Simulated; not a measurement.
Band structure of LuPt₃ (P1, 4 atoms in the cell).

```
CELL_PARAMETERS angstrom
      4.04579     0.00000     0.00000
      0.00000     4.04579     0.00000
      0.00000     0.00000     4.04579
ATOMIC_POSITIONS crystal
  Lu 0.01434 0.98671 0.02082
  Pt 0.96532 0.49907 0.51282
  Pt 0.49506 0.00942 0.47420
  Pt 0.52528 0.50479 0.99216
```

Method: PBEsol, PAW files made with PBE (plane waves).

Settings: basis.ecutwfc = 30.9 Ry; kpoints.mp_grid.grid = 5 5 5; hamiltonian.xc = pbesol; hamiltonian.pseudopotentials = {kind: paw} (the program's default PAW files); scf.occupations.method = fermi_dirac; scf.occupations.width = 0.01 Ry; kpoints.band_path.npoints = 8.

The starting cell comes from a database of computed structures (which also holds hypothetical and non-ambient phases and stackings), without a prior relaxation at this level. Its atoms were displaced at random from the sites of space group no. 221. Spin-orbit coupling is off. Spin polarisation is off.

Levels in eV from the Fermi level, bands 36 to 43:
| point | 36 | 37 | 38 | 39 | 40 | 41 | 42 | 43 |
|---|---|---|---|---|---|---|---|---|
| Γ | -0.23 | 0.22 | 0.25 | 0.31 | 2.51 | 2.58 | 2.72 | 4.18 |
| X | -1.86 | -1.80 | -1.64 | -0.85 | 0.17 | 2.50 | 2.56 | 3.62 |
| M | -2.26 | -1.93 | -1.74 | -1.51 | -1.09 | 1.70 | 1.72 | 3.57 |
| R | -0.53 | -0.21 | -0.11 | 0.00 | 0.75 | 0.89 | 0.99 | 2.66 |

Bands cross the Fermi level along this path, so the cell is metallic at this level.

Keys are those of the program.
